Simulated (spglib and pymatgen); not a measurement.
**BaSrInSbO₆ structure problem**

```yaml
crystal:
  lattice:
    - [0.00000, 4.16172, 4.16172]
    - [4.16172, 0.00000, 4.16172]
    - [4.16172, 4.16172, 0.00000]
  atoms:
    - { symbol: Ba, position: [0.75000, 0.75000, 0.75000] }
    - { symbol: Sr, position: [0.25000, 0.25000, 0.25000] }
    - { symbol: In, position: [0.00000, 0.00000, 0.00000] }
    - { symbol: Sb, position: [0.50000, 0.50000, 0.50000] }
    - { symbol: O, position: [0.74056, 0.25944, 0.25944] }
    - { symbol: O, position: [0.74056, 0.74056, 0.25944] }
    - { symbol: O, position: [0.25944, 0.74056, 0.74056] }
    - { symbol: O, position: [0.25944, 0.25944, 0.74056] }
    - { symbol: O, position: [0.25944, 0.74056, 0.25944] }
    - { symbol: O, position: [0.74056, 0.25944, 0.74056] }
```

Task: Convert this structure to an XYZ file.

Result: 
```xyz
10
Lattice="0.0000 4.1617 4.1617 4.1617 0.0000 4.1617 4.1617 4.1617 0.0000" Properties=species:S:1:pos:R:3 pbc="T T T"
Ba     6.2426     6.2426     6.2426
Sr     2.0809     2.0809     2.0809
In     0.0000     0.0000     0.0000
Sb     4.1617     4.1617     4.1617
O      2.1594     4.1617     4.1617
O      4.1617     4.1617     6.1640
O      6.1640     4.1617     4.1617
O      4.1617     4.1617     2.1594
O      4.1617     2.1594     4.1617
O      4.1617     6.1640     4.1617
```

Coordinates from mp-1519864 of the Materials Project (computed, not measured). Worked out with spglib and pymatgen to 0.01 Å.
